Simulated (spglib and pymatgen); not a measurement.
Film: Al2CuIr, Cmme (No. 67), a = 5.0697 Å, b = 8.0558 Å, c = 5.2031 Å, α = β = γ = 90.00°.

Substrate: Si, Fd-3m, origin choice 1 (No. 227), a = b = c = 5.4437 Å, α = β = γ = 90.00°; face (001).

Question: How well do low-index faces of Al2CuIr match Si (001)? Give a small common cell within about 3 % in length and 1 % in angle.

Answer: This is not unique; one that fits is lattice matching after Zur and McGill, cells up to 250 Å², about 3 % in length and 1 % in angle, strain as put on the film; geometry alone, chemistry at the interface ignored.

```csv
film face,film meshes,substrate meshes,area (Å²),side 1 (Å),side 2 (Å),angle (°),strain 1 (%),strain 2 (%)
(100),none,–,–,–,–,–,–,–
(010),9,16,237.1,15.40,15.40,90.0,+1.2,-1.4
(001),none,–,–,–,–,–,–,–
(110),10,16,237.1,13.88,17.21,82.9,-1.6,-2.6
```

Si: Structure: Materials Project mp-149, relaxed with DFT.

Structure: Materials Project mp-1079890, relaxed with DFT. Worked out with spglib and pymatgen to 0.01 Å.
